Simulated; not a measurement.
**Quick settings and what they miss: Zr2Sn (P1, 6 atoms in the cell)**

Self-consistent single point.

```xyz
6
Lattice="4.8797 -2.6440 0.0000 4.8797 2.6440 0.0000 0.0000 0.0000 5.2707" Properties=species:S:1:pos:R:3 pbc="T T T"
Zr     3.2892    -1.2768     3.9320
Zr     6.4572     1.2622     1.3484
Zr     3.2816     1.2568     1.3127
Zr     6.4791    -1.2532     3.9305
Sn     4.9105     1.3812     3.9722
Sn     4.8608    -1.3702     1.3164
```

Method of the run: PBEsol, PAW files made with PBE (plane waves).

Base settings: basis.ecutwfc = 420 eV; kpoints.mp_grid.grid = 5 5 5; hamiltonian.xc = pbesol; hamiltonian.pseudopotentials = {kind: paw} (the program's default PAW files); scf.occupations.method = cold; scf.occupations.width = 0.1 eV.

Tight run (finer mesh or higher cutoff; not a proven limit): basis.ecutwfc: 420 eV → 590 eV; kpoints.mp_grid.grid: 5 5 5 → 7 7 7; scf.convergence.dr2_threshold: default (1e-07 eV) → 1e-09 eV. It gave Fermi level (on the code's own zero) 13.77 eV; pressure -4.01 GPa; largest force (vector length) 0.337 eV/Å.

Quick runs, as changes from the base:
- A: the base itself
- B: basis.ecutwfc: 420 eV → 335 eV; kpoints.mp_grid.grid: 5 5 5 → 6 6 6; scf.occupations.method: cold → fermi_dirac; scf.occupations.width: 0.1 eV → 0.2 eV; kpoints.mp_grid.shift: default → 0.5 0.5 0.5
- C: basis.ecutwfc: 420 eV → 250 eV; kpoints.mp_grid.grid: 5 5 5 → 1 1 1; scf.convergence.dr2_threshold: default (1e-07 eV) → 0.001 eV
- D: kpoints.mp_grid.grid: 5 5 5 → 4 4 4; scf.occupations.method: cold → fermi_dirac; scf.occupations.width: 0.1 eV → 0.5 eV; kpoints.mp_grid.shift: default → 0.5 0.5 0.5; scf.convergence.dr2_threshold: default (1e-07 eV) → 0.0001 eV

Energies are extrapolated to zero smearing width, which holds to low order in the width alone.

The count of work is k-points × plane waves × bands × iterations; it is no time. 

Pressures in the table are the program's without its Pulay estimate, at a fixed set of plane waves; the tight run's value above holds the estimate.

The starting cell comes from a database of computed structures (which also holds hypothetical and non-ambient phases and stackings), without a prior relaxation at this level. Its atoms were displaced at random from the sites of space group no. 63. In the base run, with a pressure of about -4 GPa the cell is away from its equilibrium volume at this level.

```csv
run,energy less tight (meV/atom),pressure less tight (GPa),largest miss in a force vector (eV/Å),count of work / tight
A,-1.4,0.00,0.047,0.20
B,7.5,0.03,0.087,0.25
C,717.3,-6.99,1.136,0.0014
D,5.5,2.18,0.163,0.088
```

Among the runs at the tight run's level, the energy misses run from 1.4 to 717.3 meV/atom.

Left out of this page: 2 runs of the series outside the window shown, repeating another row's setting, or not comparable.

Keys are those of the program.
